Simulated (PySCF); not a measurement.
Gas-phase reaction: 4 ethylsilane = 4 CH3SiH3 + C4H8 (cis-2-butene)

Energies from PySCF (xtb for GFN2), thermal terms from the rigid-rotor harmonic-oscillator model, ideal gas at 1 bar. S°(298 K) at PBE0/def2-TZVP differs from the NASA 1993 table for C4H8 (cis-2-butene) (-6 J/mol/K); whether the harmonic model or the table's entry is off was not settled. † marks an energy on the PBE0/def2-TZVP geometry and frequencies; other levels use their own. MP2 and CCSD(T) freeze the core. 6-31G* has spherical d functions here. All species are closed-shell singlets. MP2 isn't extrapolated to the basis-set limit; its ΔH°(298 K) is 48.2 kJ in def2-SVP and 35.0 kJ in def2-TZVPP. CCSD(T) isn't extrapolated to the basis-set limit. The harmonic model lacks anharmonicity and excited electronic states, which grow with temperature; levels with a mode under 35 cm⁻¹ are left out. Internal rotation in ethylsilane, CH3SiH3, C4H8 (cis-2-butene) is treated as a harmonic vibration of one conformer, which makes the entropy rough.

| level | ΔE electronic, kJ | ΔH°(298 K), kJ | ΔS°(298 K), J/K | ΔG°(2000 K), kJ |
|---|---|---|---|---|
| BLYP/def2-TZVP† | 5 | -11 | 125 | -253 |
| CCSD(T)/def2-SVP† | 58 | 41 | 125 | -200 |
| GFN2-xTB | 92 | 75 | 139 | -196 |
| HF/6-31G* | 39 | 22 | 130 | -231 |
| HF/def2-TZVP† | 19 | 3 | 125 | -238 |
| MP2/def2-TZVPP† | 51 | 35 | 125 | -206 |
| PBE/def2-TZVP† | 38 | 22 | 125 | -220 |
| r2SCAN/def2-TZVP† | 41 | 25 | 125 | -216 |
| LDA/def2-TZVP† | 75 | 59 | 125 | -183 |
ΔH° is lowest at BLYP/def2-TZVP† and highest at GFN2-xTB. No reference value is set beside these.
